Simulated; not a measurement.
Input and output of a self-consistent single point for a (111) slab of Pb (cut from a parent of space group no. 225; 4 atoms in the cell) (unnamed code).

Level of theory: PBE (plane waves, PAW; the unnamed code).

```
CELL_PARAMETERS angstrom
      3.48968     0.00000     0.00000
      1.74484     3.02215     0.00000
      0.00000     0.00000    22.54792
ATOMIC_POSITIONS crystal
  Pb 0.66667 0.66667 0.31045
  Pb 0.00000 0.00000 0.43682
  Pb 0.33333 0.33333 0.56318
  Pb 0.66667 0.66667 0.68955
```

Reference input (self-consistent single point, DFT, PBE, plane waves, default PAW files): basis.ecutwfc = 30.9 Ry; kpoints.mp_grid.grid = 10 10 1; hamiltonian.xc = pbe; hamiltonian.pseudopotentials = {kind: paw} (the program's default PAW files); scf.occupations.method = gaussian; scf.occupations.width = 0.0073 Ry. This run's input differs from it in these lines:

Input for the unnamed code:
```diff
@@ -14,3 +14,3 @@
 kpoints:
-  mp_grid: { grid: [10, 10, 1] }
+  mp_grid: { grid: [8, 8, 1] }
 hamiltonian:
```

Output (repeated stretches shortened):

```
SCF iter   1: F=—  HF=-47625.345350 eV  |F-HF|=—  |Δ(HF+E_count)|=         —  Δρ=8.78e-4  dr2=3.39e-3  ethr=1.77e-3  ⟨swp⟩=8.9  Hψ=1696  notcnv=0
all-band conjugate gradients solve this SCF's bands
preconditioner: auto → LDOS
SCF iter   2: F=—  HF=-47625.347094 eV  |F-HF|=—  |Δ(HF+E_count)|=   1.74e-3  Δρ=5.60e-4  dr2=1.23e-3  ethr=6.05e-6  ⟨swp⟩=2.8  Hψ=749  notcnv=0  defer=6
SCF iter   3: F=—  HF=-47625.346959 eV  |F-HF|=—  |Δ(HF+E_count)|=   1.34e-4  Δρ=1.93e-4  dr2=2.44e-4  ethr=2.19e-6  ⟨swp⟩=2.0  Hψ=611  notcnv=0  defer=6
SCF iter   4: F=—  HF=-47625.346941 eV  |F-HF|=—  |Δ(HF+E_count)|=   1.80e-5  Δρ=6.92e-5  dr2=2.57e-5  ethr=4.36e-7  ⟨swp⟩=2.8  Hψ=610  notcnv=0  defer=6
SCF iter   5: F=—  HF=-47625.346949 eV  |F-HF|=—  |Δ(HF+E_count)|=   8.24e-6  Δρ=1.80e-5  dr2=1.32e-6  ethr=4.58e-8  ⟨swp⟩=2.0  Hψ=607  notcnv=0  defer=6
SCF iter   6: F=-47625.346949 eV  HF=-47625.346949 eV  |F-HF|=8.80e-9  |Δ(HF+E_count)|=   9.57e-8  Δρ=3.42e-6  dr2=4.15e-8  ethr=1.79e-10  ⟨swp⟩=10.3  Hψ=2273  notcnv=0
SCF 1 converged in 6 iterations: F = -47625.346949 eV  dr2 = 4.15e-8
Free energy (F): -47625.346949 eV
Internal energy: -47625.336297 eV  (E = F + TS)
E sigma→0 (E₀):  -47625.341623 eV
Entropy (-TS):   -0.010652 eV (-2.663 meV/atom)
Fermi energy:    3.863511 eV
--- Forces (eV/Å), atoms counted from 1 ---
  atom   1  Pb     0.00000000     0.00000000     0.06520500
  atom   2  Pb    -0.00000000    -0.00000000    -0.26915247
  atom   3  Pb    -0.00000000     0.00000000     0.26915247
  atom   4  Pb     0.00000000    -0.00000000    -0.06520500
--- Stress (GPa, compression-positive) ---
        0.606457      -0.000000       0.000000
        0.000000       0.606457       0.000000
        0.000000       0.000000       0.141199
  P = ⅓ Tr σ = 0.4514 GPa (4.514 kbar)
  The stress holds the Pulay correction. Without it, at fixed plane waves, as pw.x and ABINIT print it: P = 0.4397 GPa
```

The run converged in 6 iterations. Against the reference run the free energy goes down by 12.4 meV/atom and the largest force goes from 0.210 to 0.269 eV/Å.

The starting cell has typed, rounded lattice constants, without a prior relaxation at this level. The slab is cut from that crystal, and its faces are unrelaxed. Its lattice was rescaled by up to half a per cent. Spin-orbit coupling is off.
